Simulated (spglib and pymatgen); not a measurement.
Space group Pbca (No. 61); a = 6.3548 Å, b = 6.3774 Å, c = 11.5501 Å, α = β = γ = 90.00°

| atom | site | symmetry | x | y | z |
|---|---|---|---|---|---|
| Si | 8c | 1 | 0.3549 | 0.2346 | 0.0739 |
| Sb | 8c | 1 | 0.1161 | 0.4941 | 0.3272 |
| Pt | 8c | 1 | 0.0112 | 0.3816 | 0.1066 |

Task: Do the factor-group analysis of the Γ-point phonons.

Result: Point group mmm, 24 atoms in the primitive cell, 72 modes. Γ = 9Ag + 9B1g + 9B2g + 9B3g + 9Au + 9B1u + 9B2u + 9B3u. Acoustic: B1u + B2u + B3u. IR active: 8B1u + 8B2u + 8B3u. Raman active: 9Ag + 9B1g + 9B2g + 9B3g. Silent: 9Au. (Labels as in phonopy's character tables, standard setting.)

Structure: Materials Project mp-11152, relaxed with DFT. Analysis: spglib and pymatgen, 0.01 Å.
